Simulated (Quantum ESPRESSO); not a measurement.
Field gradients of K2LiTlCl6 from the PAW reconstruction of the field gradient on a scalar-relativistic PBE ground state (a modified build of Quantum ESPRESSO, JTH datasets), 25 Ha, k-mesh 4×4×4 through Γ:

```
K2LiTlCl6
1.0
    0.00000     5.18049     5.18049
    5.18049     0.00000     5.18049
    5.18049     5.18049     0.00000
K Li Tl Cl
2 1 1 6
Direct
  0.75000   0.75000   0.75000
  0.25000   0.25000   0.25000
  0.50000   0.50000   0.50000
  0.00000   0.00000   0.00000
  0.74784   0.25216   0.25216
  0.25216   0.74784   0.74784
  0.25216   0.74784   0.25216
  0.74784   0.25216   0.74784
  0.25216   0.25216   0.74784
  0.74784   0.74784   0.25216
```
The geometry is a computed Materials Project entry, not a measured one. It is K2LiTlCl6 in Fm-3m; whether this form has been observed was not checked. Stability against distortions was not tested.

Vzz is the sum of three terms, each taken along its main axis: the smooth valence density, the ions (nucleus and frozen core) with the augmentation charges of all other spheres, and the all-electron minus smooth density in the atom's own sphere. The split hangs on the datasets.  Cores are frozen. Against all-electron runs on small test molecules, this scheme's |Vzz| missed by −3 to −9 % on Cl.

```json
[
 {"site": "Cl (atoms 5, 6, 7, 8, 9, 10)", "smooth valence density": "-0.003", "ions and other spheres": "0.116", "own sphere": "?", "Vzz (a.u.)": "?"}
]
```

Question: Complete the blanks.

Answer: 
- Cl (atoms 5, 6, 7, 8, 9, 10), own sphere: 1.383
- Cl (atoms 5, 6, 7, 8, 9, 10), Vzz (a.u.): 1.495
